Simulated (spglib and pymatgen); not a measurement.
CeC2: a form to analyse

Space group I4/mmm (No. 139); a = b = 3.766 Å, c = 6.298 Å, α = β = γ = 90.00°

```tsv
atom	site	symmetry	x	y	z
Ce	2a	4/mmm	0.0000	0.0000	0.0000
C	4e	4mm	0.0000	0.0000	0.3963
```

Compute the powder pattern for Fe Kα radiation (λ = 1.93735 Å).

Simulated powder pattern, Fe Kα, λ = 1.93735 Å (kinematic, ideal powder, no thermal factors, no anomalous dispersion; the 30 strongest lines at most, above 1 %, up to 2θ = 90°):

```
2θ (°)  I/Imax (%)    hkl
------  ----------  -----
34.88          100  (101)
35.83           34  (002)
42.66           53  (110)
56.90           37  (112)
61.91           17  (200)
63.78           27  (103)
73.07           28  (211)
73.65           18  (202)
75.94          3.1  (004)
```

The structure is the DFT-relaxed one (GGA, GGA+U or r2SCAN) of Materials Project entry mp-2839. Analysis: spglib and pymatgen, 0.01 Å.
